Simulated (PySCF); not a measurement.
Gas-phase reaction: 3 GeH₄ + Si₂O₂ → 2 H₃SiGeH₃ + GeO₂

Method: PySCF energies plus ideal-gas RRHO corrections (1 bar). † marks an energy on the PBE0/def2-TZVP geometry and frequencies; other levels use their own. 6-31G* has spherical d functions here. All species are closed-shell singlets. B3LYP is the form with VWN-RPA correlation. Ge: all electrons, no relativistic terms. Si₂O₂, GeO₂: computed as isolated molecules; such fragments, hydroxides, amides, oligomers or adducts are transient or little studied in the gas. The harmonic model lacks anharmonicity and excited electronic states, which grow with temperature; levels with a mode under 35 cm⁻¹ are left out. Internal rotation in H₃SiGeH₃ is treated as a harmonic vibration of one conformer, which makes the entropy rough.

ΔH° and ΔS° at 298 K: B3LYP/6-31G* 294 kJ, -92 J/K; B3LYP/def2-TZVP† 305 kJ, -93 J/K; HF/6-31G* 402 kJ, -95 J/K; HF/def2-TZVP† 404 kJ, -93 J/K.

Q: With the heat capacities included, give log10 K (1 bar) at 500, 800, 1000, 1400, 2500 K from B3LYP/6-31G*, B3LYP/def2-TZVP†, HF/6-31G*, HF/def2-TZVP†.

A: 
```tsv
T (K)	B3LYP/6-31G*	B3LYP/def2-TZVP†	HF/6-31G*	HF/def2-TZVP†
500	-35.4	-36.6	-46.8	-46.9
800	-23.7	-24.4	-30.8	-30.8
1000	-19.7	-20.2	-25.4	-25.4
1400	-15.0	-15.4	-19.1	-19.1
2500	-9.7	-9.8	-12.0	-11.9
```
